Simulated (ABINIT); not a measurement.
## ABINIT run on RuSi (P2_13, 8 atoms in the cell): self-consistent single point

Computed with PBE, norm-conserving pseudopotentials (PseudoDojo nc-sr-05 PBE standard) (plane waves; ABINIT).

Input:

```
# RuSi, PseudoDojo nc-sr-05 PBE standard
pp_dirpath "./"
pseudos "Si.upf, Ru.upf"
acell 4.7319600000 4.7319600000 4.7319600000 Angstrom
rprim
         1.0000000000    0.0000000000    0.0000000000
         0.0000000000    1.0000000000    0.0000000000
         0.0000000000    0.0000000000    1.0000000000
natom 8
ntypat 2
znucl 14 44
typat 1 1 1 1 2 2 2 2
xcart
         1.4486215661    3.0224326502    5.9196757824
         5.9196757824    1.4486215661    3.0224326502
         7.4934868666    7.4934868666    7.4934868666
         3.0224326502    5.9196757824    1.4486215661
         7.7975185533    5.6156440957    3.3264643370
         3.3264643370    7.7975185533    5.6156440957
         1.1445898794    1.1445898794    1.1445898794
         5.6156440957    3.3264643370    7.7975185533
ecut 42
occopt 7
tsmear 0.00183747
nband 51
kptopt 1
ngkpt 3 3 3
nshiftk 1
shiftk 0 0 0
nstep 50
tolvrs 1.0e-10
prtwf 0
prtden 0
enunit 1
```

Output (repeated stretches shortened):

```
 Symmetries : space group P2_1 3 (#198); Bravais cP (primitive cubic)

 -outvars: echo values of preprocessed input variables --------
            acell      8.9421084718E+00  8.9421084718E+00  8.9421084718E+00 Bohr
             ecut      4.20000000E+01 Hartree
           enunit           1
              ixc     -101130
         kptrlatt        3    0    0      0    3    0      0    0    3
          kptrlen      2.68263254E+01
            natom           8
            nband          51
            ngfft          54      54      54
             nkpt           4
            nstep          50
             nsym          12
           ntypat           2
           occopt           7
          spgroup         198
           tolvrs      1.00000000E-10
           tsmear      1.83747000E-03 Hartree
            typat      1  1  1  1  2  2  2  2
             xred      1.6199999820E-01  3.3799999743E-01  6.6199999820E-01
                       6.6199999820E-01  1.6199999820E-01  3.3799999743E-01
                       8.3799999743E-01  8.3799999743E-01  8.3799999743E-01
                       3.3799999743E-01  6.6199999820E-01  1.6199999820E-01
                       8.7199999728E-01  6.2799999834E-01  3.7199999728E-01
                       3.7199999728E-01  8.7199999728E-01  6.2799999834E-01
                       1.2799999834E-01  1.2799999834E-01  1.2799999834E-01
                       6.2799999834E-01  3.7199999728E-01  8.7199999728E-01
            znucl       14.00000   44.00000

== DATASET  1 ==================================================================

 Real(R)+Recip(G) space primitive vectors, cartesian coordinates (Bohr,Bohr^-1):
 R(1)=  8.9421085  0.0000000  0.0000000  G(1)=  0.1118304  0.0000000  0.0000000
 R(2)=  0.0000000  8.9421085  0.0000000  G(2)=  0.0000000  0.1118304  0.0000000
 R(3)=  0.0000000  0.0000000  8.9421085  G(3)=  0.0000000  0.0000000  0.1118304
 Unit cell volume ucvol=  7.1502265E+02 bohr^3
 Angles (23,13,12)=  9.00000000E+01  9.00000000E+01  9.00000000E+01 degrees

 getcut: wavevector=  0.0000  0.0000  0.0000  ngfft=  54  54  54
         ecut(hartree)=     42.000   => boxcut(ratio)=   2.06997

12 -101130 2 -1 1510                          pspcod,pspxc,lmax,lloc,mmax
     nproj     2     2     2

12 -101130 2 -1 1584                          pspcod,pspxc,lmax,lloc,mmax
     nproj     2     2     2

   9.42803566E+03                                ecore*ucvol(ha*bohr**3)

_setup2: Arith. and geom. avg. npw (full set) are    9312.556    9312.553

--- !BeginCycle
solver: {iscf: 7, nstep: 50, nline: 4, wfoptalg: 0, }
tolerances: {tolvrs: 1.00E-10, }
...

     iter   Etot(hartree)      deltaE(h)  residm     vres2
 ETOT  1  -420.57803189094    -4.206E+02 8.626E-02 1.853E+03
 ETOT  2  -419.62637183288     9.517E-01 2.729E-02 8.539E+03
 ETOT  3  -421.42520172025    -1.799E+00 5.258E-03 7.161E+01
 ETOT  4  -421.43829166408    -1.309E-02 2.270E-03 3.064E+00
 ETOT  5  -421.43890659788    -6.149E-04 6.610E-04 8.733E-02
 ETOT  6  -421.43892213805    -1.554E-05 7.087E-04 1.062E-03
 ETOT  7  -421.43892239642    -2.584E-07 3.810E-04 7.132E-05
 ETOT  8  -421.43892241681    -2.040E-08 7.693E-04 4.447E-07
 ETOT  9  -421.43892241709    -2.790E-10 4.543E-04 8.517E-08
 ETOT 10  -421.43892241711    -2.211E-11 7.402E-04 1.280E-09
 ETOT 11  -421.43892241712    -3.126E-12 4.919E-04 8.194E-12

 At SCF step   11       vres2   =  8.19E-12 < tolvrs=  1.00E-10 =>converged.

 Cartesian components of stress tensor (hartree/bohr^3)
  sigma(1 1)= -3.61053840E-05  sigma(3 2)=  0.00000000E+00
  sigma(2 2)= -3.61053840E-05  sigma(3 1)=  0.00000000E+00
  sigma(3 3)= -3.61053840E-05  sigma(2 1)=  0.00000000E+00

 ----iterations are completed or convergence reached----

 reduced coordinates (array xred) for    8 atoms
       0.161999998197      0.337999997428      0.661999998197
       0.661999998197      0.161999998197      0.337999997428
       0.837999997428      0.837999997428      0.837999997428
       0.337999997428      0.661999998197      0.161999998197
       0.871999997281      0.627999998344      0.371999997281
       0.371999997281      0.871999997281      0.627999998344
       0.127999998344      0.127999998344      0.127999998344
       0.627999998344      0.371999997281      0.871999997281
 cartesian forces (eV/Angstrom) at end:
    1      0.02181460377249    -0.02181460377249     0.02181460377249
    2      0.02181460377249     0.02181460377249    -0.02181460377249
    3     -0.02181460377249    -0.02181460377249    -0.02181460377249
    4     -0.02181460377249     0.02181460377249     0.02181460377249
    5     -0.10428071742649     0.10428071742649    -0.10428071742649
    6     -0.10428071742649    -0.10428071742649     0.10428071742649
    7      0.10428071742649     0.10428071742649     0.10428071742649
    8      0.10428071742649    -0.10428071742649    -0.10428071742649
 frms,max,avg= 7.5333741E-02 1.0428072E-01   0.000E+00  0.000E+00  0.000E+00 e/A
 length scales=  8.942108471770  8.942108471770  8.942108471770 bohr
              =  4.731960000000  4.731960000000  4.731960000000 angstroms
 Fermi (or HOMO) energy (eV) =  13.57543   Average Vxc (eV)= -12.98273
 Eigenvalues (   eV  ) for nkpt=   4  k points:
 kpt#   1, nband= 51, wtk=  0.03704, kpt=  0.0000  0.0000  0.0000 (reduced coord)
 -59.24923  -59.20273  -59.20273  -59.20273  -29.49002  -29.49002  -29.49002  -29.32148
 -29.30070  -29.30070  -29.30070  -29.15116  -29.15116  -29.09211  -29.09211  -29.09211
   1.05887    5.15607    5.15607    5.15607    8.10525    8.10525    8.10525    8.90053
   8.99913    8.99913    8.99913    9.78451    9.78451    9.78451    9.80990    9.80990
  11.07109   11.07109   11.07109   12.95222   12.95222   12.95222   13.13518   13.13518
  14.43383   14.43383   14.43383   16.53529   16.53529   16.53529   17.84656   17.84659
  18.71275   18.71275   18.91709
 prteigrs : prtvol=0 or 1, do not print more k-points.

--- !EnergyTerms
comment             : Components of total free energy in Hartree
kinetic             :  1.37632251374213E+02
hartree             :  8.95805477567454E+01
xc                  : -7.49028566217820E+01
Ewald energy        : -3.06390829749554E+02
psp_core            :  1.31856461031694E+01
local_psp           : -3.13712331235070E+02
non_local_psp       :  3.31686499551833E+01
internal            : -4.21438922417095E+02
'-kT*entropy'       : -2.22069272624964E-11
total_energy        : -4.21438922417118E+02
total_energy_eV     : -1.14679362914369E+04
band_energy         : -2.68994265823622E+01
...

-Cartesian components of stress tensor (GPa)         [Pressure=  1.0623E+00 GPa]
- sigma(1 1)= -1.06225689E+00  sigma(3 2)=  0.00000000E+00
- sigma(2 2)= -1.06225689E+00  sigma(3 1)=  0.00000000E+00
- sigma(3 3)= -1.06225689E+00  sigma(2 1)=  0.00000000E+00

 Calculation completed.
```

The run converged in 11 iterations.

The starting cell has typed, rounded lattice constants, without a prior relaxation at this level. Its lattice was rescaled by a random factor within 2.5 % of one.

Cost on one core of a shared machine: roughly 2 min.
